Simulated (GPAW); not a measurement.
## 1 ML Co on Au(001), 1 substrate layers: cost and accuracy of the plane-wave cutoff

Aim: see how far moments and order energies of 1 ML Co on Au(001), 1 substrate layers move with the plane-wave cutoff, and what each rung costs.

Method: PBE; plane waves with GPAW's PAW setups, scalar-relativistic, in GPAW 26.7.0.

### 1. Set-up

The cell holds 2 atoms: 1 Au and 1 Co. Cell: a = 2.878 Å, b = 2.878 Å, c = 15.758 Å, α = 90.0°, β = 90.0°, γ = 90.0°. pseudomorphic film on the substrate's lattice, hard-sphere layer spacings, unrelaxed, 14 A of vacuum. Vacuum lies along c.

### 2. Rung 1 (250 eV), start ferro +

The ladder starts at a low cutoff and climbs, to see from where on the results stand still.

Contents of order1.py:

```python
import json
import numpy as np
from ase import Atoms
from ase.parallel import paropen, parprint
from gpaw import GPAW

atoms = Atoms(['Au', 'Co'],
    cell=[[2.877925, 0.0, 0.0],
         [0.0, 2.877925, 0.0],
         [0.0, 0.0, 15.757639]],
    scaled_positions=[[0.0, 0.0, 0.444229],
         [0.5, 0.5, 0.555771]],
    pbc=True,
    magmoms=[0.0, 2.0])
atoms.calc = GPAW(mode={'name': 'pw', 'ecut': 250},
    xc='PBE',
    kpts={'size': (10, 10, 1), 'gamma': True},
    occupations={'name': 'fermi-dirac', 'width': 0.1},
    convergence={'density': 1e-05, 'energy': 1e-05},
    maxiter=200,
    symmetry={'tolerance': 1e-4},
    txt='order1.txt')
e = atoms.get_potential_energy(force_consistent=True)
res = {'free_energy': e, 'energy_sigma0': atoms.get_potential_energy(), 'fermi_energy': atoms.calc.get_fermi_level()}
res['moments'] = atoms.get_magnetic_moments().tolist()
res['total'] = atoms.get_magnetic_moment()
parprint('site moments (muB):', np.round(res['moments'], 3))
parprint(f"total moment: {res['total']:.3f} muB")
parprint(f'free energy: {e:.6f} eV')
atoms.calc.write('order1.gpw')
with paropen('results.json', 'w') as f:
    json.dump(res, f)
```

Started as:

```
$ OMP_NUM_THREADS=1 mpirun -n 2 gpaw python order1.py > order1.log
```

The program printed:

```text
site moments (muB): [0.03  1.969]
total moment: 2.007 muB
free energy: -8.212171 eV

--- order1.txt ---
Input parameters:
  mode=PW(ecut=250),
  convergence={'density': 1e-05, 'energy': 1e-05},
  kpts=MonkhorstPack(size=(10, 10, 1), gamma=True),
  maxiter=200,
  occupations=Occupations(name='fermi-dirac', width=0.1),
  symmetry=Symmetry(tolerance=0.0001),
  xc=XC(name='PBE')

Diagonalizing LCAO Hamiltonian
Converting LCAO to pw mode
   .------.
  /|      |
 * |      |
 | |      |
 | |      |
 | |      |
 | |      |
 | |      |
 | |      |
 | |  Co  |
 | |      |
 | |      |
 | |      |
 Au|      |
 | |      |
 | |      |
 | |      |
 | |      |
 | |      |
 | .------.
 |/      /
 *------*

Atoms  # Å, Bohr magnetons
|   | symbol |        x |        y |        z |    initial magnetic moments |
|---|--------|----------|----------|----------|-----------------------------|
| 0 |     Au | 0.000000 | 0.000000 | 7.000000 | ( 0.0000,  0.0000,  0.0000) |
| 1 |     Co | 1.438962 | 1.438962 | 8.757639 | ( 0.0000,  0.0000,  2.0000) |

Unit cell  # Å
| periodic |        x |        y |         z |   lengths |    angles |
|----------|----------|----------|-----------|-----------|-----------|
|      yes | 2.877925 | 0.000000 |  0.000000 |  2.877925 | 90.000000 |
|      yes | 0.000000 | 2.877925 |  0.000000 |  2.877925 | 90.000000 |
|      yes | 0.000000 | 0.000000 | 15.757639 | 15.757639 | 90.000000 |

Number of symmetries: 8

BZ-sampling:
  Number of BZ points: 100
  Number of IBZ points: 21

  Monkhorst-Pack size: [10, 10, 1]
  Monkhorst-Pack shift: [0.05, 0.05, 0.0]

Plane wave coefficients: 1189
Cutoff: 250.0 eV

Spin-components: 2 (collinear spins)
Bands:           18
Projectors:      12
Spin-degeneracy: 1
Datatype:        complex128

Parallelization:
  kpt:    2
  domain: 1
  band:   1

Density:
  Valence electrons: 20.0
  Components: 2
  Grid points: [12 12 60]
  Charge: 0.0  # |e|

Potential:
  Grid points: [12 12 60]

[... setups left out ...]
Reference energy: -554500.981015  # eV

eigensolver:
  PPCG
  Converge bands: occupied
  niter=2

density mixing:
  MSR1-Mixer
  Pratt-step length: 0.05
  Maximum mixing coefficient: 0.75
  Old densities: 10
  SVD Regularization: 0.005
  Good broyden scale: 1.0
  Trust region scale: 1.0
  Backstep threshold: 4.0
  History deletion threshold: 6.0
  Fourier metric: weight=20.0, sigma=0.015

occupation numbers:
  Fermi-Dirac:
    width: 0.1000  # eV

poisson solver:
  ecut: 2000.0  # eV

xc functional:
  name: PBE with 2 nearest neighbor stencil

convergence criteria:
- Maximum integral of absolute [dens]ity change: 1e-05 electrons / valence electron
- Maximum [total energy] change in last 3 cyles: 1e-05 eV / valence electron
- Maximum integral of absolute [eigenst]ate change: 4e-08 eV^2 / valence electron
maximum number of iterations: 200

SCF iterations
|iter     |      energy | eigst |  dens |  magmom |
|---------|-------------|-------|-------|---------|
|iter:   1|       0s |  -11.543078 | -0.39 |       |  +2.0018|
|iter:   2|       0s |   -8.459855 | -0.96 | -0.50 |  +1.9358|
|iter:   3|       1s |   -8.351141 | -2.62 | -1.08 |  +1.9410|
|iter:   4|       2s |   -8.158991 | -2.11 | -1.14 |  +1.9547|
|iter:   5|       2s |   -8.126910 | -2.39 | -1.37 |  +1.9664|
|iter:   6|       3s |   -8.133608 | -2.64 | -1.56 |  +1.9803|
|iter:   7|       4s |   -8.137207 | -3.59 | -1.76 |  +1.9842|
|iter:   8|       5s |   -8.148159 | -3.59 | -1.87 |  +1.9958|
|iter:   9|       5s |   -8.154794 | -3.76 | -2.23 |  +2.0050|
|iter:  10|       6s |   -8.155759 | -4.74 | -2.35 |  +2.0035|
|iter:  11|       7s |   -8.156112 | -4.66 | -2.44 |  +2.0037|
|iter:  12|       7s |   -8.156230 | -4.95 | -2.82 |  +2.0054|
|iter:  13|       8s |   -8.156231c| -6.54 | -3.50 |  +2.0063|
|iter:  14|       9s |   -8.156243c| -7.25 | -3.92 |  +2.0068|
|iter:  15|      10s |   -8.156261c| -7.67c| -4.28 |  +2.0069|
|iter:  16|      10s |   -8.156280c| -7.89c| -4.48 |  +2.0069|
|iter:  17|      11s |   -8.156296c| -8.22c| -4.60 |  +2.0067|
|iter:  18|      12s |   -8.156317c| -7.82c| -4.71 |  +2.0067|
|iter:  19|      12s |   -8.156334c| -7.92c| -4.56 |  +2.0066|
|iter:  20|      13s |   -8.156355c| -7.87c| -4.95 |  +2.0065|
|iter:  21|      13s |   -8.156356c| -8.12c| -5.08c|  +2.0065|

Converged in 21 steps
Energy contributions relative to reference atoms: (reference = -554500.981015)

Energy contributions:
  Kinetic:          -9.273566
  Coulomb:           8.109000
  Zero:              0.878714
  External:          0.000000
  Xc:               -7.814689
  Entropy:          -0.111631
  Spinorbit:         0.000000
  ----------------------------
  Free energy:      -8.212171
  Extrapolated:     -8.156356

dipole moment: (-9.909875, -9.909875, 0.017614)  # |e|*Ang

Total magnetic moment: (0.000000, 0.000000, 2.006546)

Local magnetic moments
|        x |        y |        z |
|----------|----------|----------|
| 0.000000 | 0.000000 | 0.029602 |  # Au   0
| 0.000000 | 0.000000 | 1.969394 |  # Co   1

Fermi level: -1.439
Eigenvalues  # (at kpt = [0.000, 0.000, 0.000])
| band index |      eig [eV] | occ [0-1] |      eig [eV] | occ [0-1] |
|------------|---------------|-----------|---------------|-----------|
|          0 |        -8.989 |     1.000 |        -8.966 |     1.000 |
|        ... |               |           |               |           |
|          3 |        -4.775 |     1.000 |        -4.571 |     1.000 |
|          4 |        -4.775 |     1.000 |        -4.571 |     1.000 |
|          5 |        -4.117 |     1.000 |        -3.843 |     1.000 |
|          6 |        -4.045 |     1.000 |        -3.176 |     1.000 |
|          7 |        -3.671 |     1.000 |        -2.824 |     1.000 |
|          8 |        -3.177 |     1.000 |        -1.701 |     0.932 |
|          9 |        -3.075 |     1.000 |        -1.194 |     0.079 |
|         10 |        -3.075 |     1.000 |        -1.194 |     0.079 |
|         11 |        -2.920 |     1.000 |        -0.768 |     0.001 |
|         12 |         0.295 |     0.000 |         0.391 |     0.000 |
|         13 |         3.062 |     0.000 |         3.061 |     0.000 |
|         14 |         3.259 |     0.000 |         3.299 |     0.000 |
|         15 |         5.174 |     0.000 |         5.191 |     0.000 |
|         16 |         6.081 |     0.000 |         6.138 |     0.000 |
|         17 |         9.286 |     0.000 |         9.316 |     0.000 |

No gap
No difference between direct/indirect transitions
```

It took 17 s on 2 MPI ranks of Arm Neoverse V1, shared host; peak memory 0.35 GiB.

Numbers from this step:

| Property | Result |
| --- | --- |
| magnetization | 2.007 μB |
| final state | ferromagnetic |
| largest moment | 1.969 μB |

After 21 cycles the largest moment stands at 1.97 μB.

### 3. Rung 1 (250 eV), start antiferro q=(0,1/2,0) +-

The second start gives the energy difference between the two end states, the quantity that is followed up the ladder. Its q is in fractions of the reciprocal vectors of the first run's cell.

Contents of order2.py:

```python
import json
import numpy as np
from ase import Atoms
from ase.parallel import paropen, parprint
from gpaw import GPAW

atoms = Atoms(['Au', 'Au', 'Co', 'Co'],
    cell=[[2.877925, 0.0, 0.0],
         [0.0, 5.75585, 0.0],
         [0.0, 0.0, 15.757639]],
    scaled_positions=[[0.0, 0.0, 0.444229],
         [0.0, 0.5, 0.444229],
         [0.5, 0.25, 0.555771],
         [0.5, 0.75, 0.555771]],
    pbc=True,
    magmoms=[0.0, 0.0, 2.0, -2.0])
atoms.calc = GPAW(mode={'name': 'pw', 'ecut': 250},
    xc='PBE',
    kpts={'size': (10, 5, 1), 'gamma': True},
    occupations={'name': 'fermi-dirac', 'width': 0.1},
    convergence={'density': 1e-05, 'energy': 1e-05},
    maxiter=200,
    symmetry={'tolerance': 1e-4},
    txt='order2.txt')
e = atoms.get_potential_energy(force_consistent=True)
res = {'free_energy': e, 'energy_sigma0': atoms.get_potential_energy(), 'fermi_energy': atoms.calc.get_fermi_level()}
res['moments'] = atoms.get_magnetic_moments().tolist()
res['total'] = atoms.get_magnetic_moment()
parprint('site moments (muB):', np.round(res['moments'], 3))
parprint(f"total moment: {res['total']:.3f} muB")
parprint(f'free energy: {e:.6f} eV')
atoms.calc.write('order2.gpw')
with paropen('results.json', 'w') as f:
    json.dump(res, f)
```

Started as:

```
$ OMP_NUM_THREADS=1 mpirun -n 2 gpaw python order2.py > order2.log
```

The program printed:

```text
site moments (muB): [ 0.     0.     1.945 -1.945]
total moment: 0.000 muB
free energy: -16.193997 eV

--- order2.txt ---
Input parameters:
  mode=PW(ecut=250),
  convergence={'density': 1e-05, 'energy': 1e-05},
  kpts=MonkhorstPack(size=(10, 5, 1), gamma=True),
  maxiter=200,
  occupations=Occupations(name='fermi-dirac', width=0.1),
  symmetry=Symmetry(tolerance=0.0001),
  xc=XC(name='PBE')

Diagonalizing LCAO Hamiltonian
Converting LCAO to pw mode
     .------.
    /|      |
   / |      |
  /  |      |
 *   |      |
 |   |      |
 |   |      |
 |   |      |
 |   |      |
 |   | Co   |
 |   |      |
 |   Co     |
 |   |      |
 | Au|      |
 |   |      |
 Au  |      |
 |   |      |
 |   |      |
 |   |      |
 |   .------.
 |  /      /
 | /      /
 |/      /
 *------*

Atoms  # Å, Bohr magnetons
|   | symbol |        x |        y |        z |    initial magnetic moments |
|---|--------|----------|----------|----------|-----------------------------|
| 0 |     Au | 0.000000 | 0.000000 | 7.000000 | ( 0.0000,  0.0000,  0.0000) |
| 1 |     Au | 0.000000 | 2.877925 | 7.000000 | ( 0.0000,  0.0000,  0.0000) |
| 2 |     Co | 1.438962 | 1.438962 | 8.757639 | ( 0.0000,  0.0000,  2.0000) |
| 3 |     Co | 1.438962 | 4.316887 | 8.757639 | ( 0.0000,  0.0000, -2.0000) |

Number of symmetries: 2

BZ-sampling:
  Number of BZ points: 50
  Number of IBZ points: 18

  Monkhorst-Pack size: [10, 5, 1]
  Monkhorst-Pack shift: [0.05, 0.0, 0.0]

Plane wave coefficients: 2365
Cutoff: 250.0 eV

Spin-components: 2 (collinear spins)
Bands:           28
Projectors:      24
Spin-degeneracy: 1
Datatype:        complex128

Parallelization:
[...]
|iter:  37|      70s |  -16.066942c| -7.66c| -4.78 |  +0.0000|
|iter:  38|      71s |  -16.066939c| -8.36c| -5.10c|  +0.0000|

Converged in 38 steps
Energy contributions relative to reference atoms: (reference = -1109001.962030)

Energy contributions:
  Kinetic:         -15.720737
  Coulomb:          14.065724
  Zero:              1.755362
  External:          0.000000
  Xc:              -16.040230
  Entropy:          -0.254116
  Spinorbit:         0.000000
  ----------------------------
  Free energy:     -16.193997
  Extrapolated:    -16.066939

dipole moment: (-19.825748, -19.825845, 0.037808)  # |e|*Ang

Total magnetic moment: (0.000000, 0.000000, 0.000005)

Local magnetic moments
|        x |        y |         z |
|----------|----------|-----------|
| 0.000000 | 0.000000 |  0.000000 |  # Au   0
| 0.000000 | 0.000000 |  0.000000 |  # Au   1
| 0.000000 | 0.000000 |  1.944973 |  # Co   2
| 0.000000 | 0.000000 | -1.944967 |  # Co   3

Fermi level: -1.449
Eigenvalues  # (at kpt = [0.000, 0.000, 0.000])
| band index |      eig [eV] | occ [0-1] |      eig [eV] | occ [0-1] |
|------------|---------------|-----------|---------------|-----------|
|          0 |        -8.956 |     1.000 |        -8.956 |     1.000 |
|        ... |               |           |               |           |
|         12 |        -3.658 |     1.000 |        -3.658 |     1.000 |
|         13 |        -3.476 |     1.000 |        -3.476 |     1.000 |
|         14 |        -3.122 |     1.000 |        -3.122 |     1.000 |
|         15 |        -3.106 |     1.000 |        -3.106 |     1.000 |
[...]
|         24 |         0.336 |     0.000 |         0.336 |     0.000 |
|         25 |         1.543 |     0.000 |         1.543 |     0.000 |
|         26 |         1.942 |     0.000 |         1.942 |     0.000 |
|         27 |         3.057 |     0.000 |         3.057 |     0.000 |

No gap
No difference between direct/indirect transitions
```

Run time: 76 s. Hardware: 2 MPI ranks; peak memory 0.42 GiB.

Spin moment in the augmentation sphere by atom:

```csv
atom,spin moment in the augmentation sphere (μB)
Au1,0.00
Au2,0.00
Co3,1.94
Co4,-1.94
```

Numbers from this step:

```
magnetization : 0 μB
final state   : antiferromagnetic
```

This start lies +115.2 meV a seeded atom from the first; its largest moment is 1.94 μB.

### 4. Rung 2 (325 eV), start ferro +

order1.py is the script of step 2 with these lines changed:

```diff
@@ -14,3 +14,3 @@
     magmoms=[0.0, 2.0])
-atoms.calc = GPAW(mode={'name': 'pw', 'ecut': 250},
+atoms.calc = GPAW(mode={'name': 'pw', 'ecut': 325},
     xc='PBE',
```

Started as:

```
$ OMP_NUM_THREADS=1 mpirun -n 2 gpaw python order1.py > order1.log
```

The program printed:

```text
site moments (muB): [0.029 1.973]
total moment: 2.012 muB
free energy: -8.869698 eV

--- order1.txt ---
Input parameters:
  mode=PW(ecut=325),
  convergence={'density': 1e-05, 'energy': 1e-05},
  kpts=MonkhorstPack(size=(10, 10, 1), gamma=True),
  maxiter=200,
  occupations=Occupations(name='fermi-dirac', width=0.1),
  symmetry=Symmetry(tolerance=0.0001),
  xc=XC(name='PBE')

Diagonalizing LCAO Hamiltonian
[...]
|          5 |        -4.104 |     1.000 |        -3.859 |     1.000 |
|          6 |        -4.061 |     1.000 |        -3.190 |     1.000 |
[...]
|         14 |         3.316 |     0.000 |         3.355 |     0.000 |
|         15 |         5.273 |     0.000 |         5.283 |     0.000 |
|         16 |         6.196 |     0.000 |         6.236 |     0.000 |
|         17 |         9.369 |     0.000 |         9.386 |     0.000 |

No gap
No difference between direct/indirect transitions

[key lines of the parts left out:]
Free energy:      -8.869698
Converged in 20 steps
dipole moment: (-9.898359, -9.898359, 0.014346)  # |e|*Ang
Fermi level: -1.435
```

Elapsed: 20 s, on 2 MPI ranks; peak memory 0.37 GiB.

Read from the output:

- magnetization: 2.012 μB
- final state: ferromagnetic
- largest moment: 1.973 μB

The largest moment is that of rung 1, at 1.1 times its CPU time.

### 5. Rung 2 (325 eV), start antiferro q=(0,1/2,0) +-

order2.py is the script of step 3 with these lines changed:

```diff
@@ -16,3 +16,3 @@
     magmoms=[0.0, 0.0, 2.0, -2.0])
-atoms.calc = GPAW(mode={'name': 'pw', 'ecut': 250},
+atoms.calc = GPAW(mode={'name': 'pw', 'ecut': 325},
     xc='PBE',
```

Started as:

```
$ OMP_NUM_THREADS=1 mpirun -n 2 gpaw python order2.py > order2.log
```

The program printed:

```text
site moments (muB): [-0.    -0.     1.949 -1.949]
total moment: -0.000 muB
free energy: -17.503123 eV

--- order2.txt ---
Input parameters:
  mode=PW(ecut=325),
  convergence={'density': 1e-05, 'energy': 1e-05},
  kpts=MonkhorstPack(size=(10, 5, 1), gamma=True),
  maxiter=200,
  occupations=Occupations(name='fermi-dirac', width=0.1),
  symmetry=Symmetry(tolerance=0.0001),
  xc=XC(name='PBE')

[...]
|         14 |        -3.131 |     1.000 |        -3.131 |     1.000 |
|         15 |        -3.108 |     1.000 |        -3.108 |     1.000 |
[...]
|         24 |         0.338 |     0.000 |         0.338 |     0.000 |
|         25 |         1.552 |     0.000 |         1.552 |     0.000 |
|         26 |         1.927 |     0.000 |         1.927 |     0.000 |
|         27 |         3.185 |     0.000 |         3.185 |     0.000 |

No gap
No difference between direct/indirect transitions

[key lines of the parts left out:]
Free energy:     -17.503123
Converged in 31 steps
dipole moment: (-19.802755, -19.802770, 0.033612)  # |e|*Ang
Fermi level: -1.441
```

Run time: 82 s. Hardware: 2 MPI ranks; peak memory 0.48 GiB; 2.7 min of CPU time.

Read from the output:

```yaml
magnetization: 0 μB
final_state: antiferromagnetic
largest_moment: 1.949 μB
```

This start lies +118.1 meV a seeded atom from the first, a change of +3.0 meV since rung 1; its largest moment is 1.95 μB.

### 6. Rung 3 (400 eV), start ferro +

order1.py is the script of step 4 with these lines changed:

```diff
@@ -14,3 +14,3 @@
     magmoms=[0.0, 2.0])
-atoms.calc = GPAW(mode={'name': 'pw', 'ecut': 325},
+atoms.calc = GPAW(mode={'name': 'pw', 'ecut': 400},
     xc='PBE',
```

Started as:

```
$ OMP_NUM_THREADS=1 mpirun -n 2 gpaw python order1.py > order1.log
```

The program printed:

```text
site moments (muB): [0.029 1.975]
total moment: 2.009 muB
free energy: -8.971883 eV

--- order1.txt ---
Input parameters:
  mode=PW(ecut=400),
  convergence={'density': 1e-05, 'energy': 1e-05},
  kpts=MonkhorstPack(size=(10, 10, 1), gamma=True),
  maxiter=200,
  occupations=Occupations(name='fermi-dirac', width=0.1),
  symmetry=Symmetry(tolerance=0.0001),
  xc=XC(name='PBE')

Diagonalizing LCAO Hamiltonian
[...]
|          5 |        -4.097 |     1.000 |        -3.858 |     1.000 |
|          6 |        -4.060 |     1.000 |        -3.185 |     1.000 |
[...]
|         14 |         3.304 |     0.000 |         3.339 |     0.000 |
|         15 |         5.244 |     0.000 |         5.254 |     0.000 |
|         16 |         6.175 |     0.000 |         6.216 |     0.000 |
|         17 |         9.354 |     0.000 |         9.369 |     0.000 |

No gap
No difference between direct/indirect transitions

[key lines of the parts left out:]
Free energy:      -8.971883
Converged in 20 steps
dipole moment: (-9.897451, -9.897451, 0.014553)  # |e|*Ang
Fermi level: -1.435
```

The job ended after 27 s (2 MPI ranks; peak memory 0.41 GiB).

Read from the output:

- magnetization: 2.009 μB
- final state: ferromagnetic
- largest moment: 1.975 μB

The largest moment is that of rung 2, at 1.4 times its CPU time.

### 7. Rung 3 (400 eV), start antiferro q=(0,1/2,0) +-

order2.py is the script of step 5 with these lines changed:

```diff
@@ -16,3 +16,3 @@
     magmoms=[0.0, 0.0, 2.0, -2.0])
-atoms.calc = GPAW(mode={'name': 'pw', 'ecut': 325},
+atoms.calc = GPAW(mode={'name': 'pw', 'ecut': 400},
     xc='PBE',
```

Started as:

```
$ OMP_NUM_THREADS=1 mpirun -n 2 gpaw python order2.py > order2.log
```

The program printed:

```text
site moments (muB): [ 0.    0.    1.95 -1.95]
total moment: 0.000 muB
free energy: -17.708989 eV

--- order2.txt ---
Input parameters:
  mode=PW(ecut=400),
  convergence={'density': 1e-05, 'energy': 1e-05},
  kpts=MonkhorstPack(size=(10, 5, 1), gamma=True),
  maxiter=200,
  occupations=Occupations(name='fermi-dirac', width=0.1),
  symmetry=Symmetry(tolerance=0.0001),
  xc=XC(name='PBE')

Diagonalizing LCAO Hamiltonian
[...]
|         14 |        -3.125 |     1.000 |        -3.125 |     1.000 |
|         15 |        -3.109 |     1.000 |        -3.109 |     1.000 |
[...]
|         24 |         0.341 |     0.000 |         0.341 |     0.000 |
|         25 |         1.554 |     0.000 |         1.554 |     0.000 |
|         26 |         1.936 |     0.000 |         1.936 |     0.000 |
|         27 |         3.161 |     0.000 |         3.161 |     0.000 |

No gap
No difference between direct/indirect transitions

[key lines of the parts left out:]
Free energy:     -17.708989
Converged in 32 steps
dipole moment: (-19.800898, -19.800920, 0.034166)  # |e|*Ang
Fermi level: -1.440
```

Elapsed: 2.1 min, on 2 MPI ranks; peak memory 0.55 GiB.

Numbers from this step:

* magnetization: 0 μB
* final state: antiferromagnetic
* largest moment: 1.950 μB

This start lies +117.4 meV a seeded atom from the first, a change of -0.7 meV since rung 2; its largest moment is 1.95 μB.

(Part 1 of 2 ends here.)

[Logs and program files are shortened in this print: banners, set-up blocks, solver, clock and traceback lines can be left out without a mark of their own.]

[Logs are printed without paths, hosts, clocks, repeated set-up lines and the standing remarks that a program may print on its own settings, such as how far it seeks lower states.]

[Hosts, paths, dates, database ids (printed as entryN), source tags and the programs' standing remarks are cut or masked in the printed files.]

[Where a cell is said to come from a database of computed structures, the database is the Materials Project.]
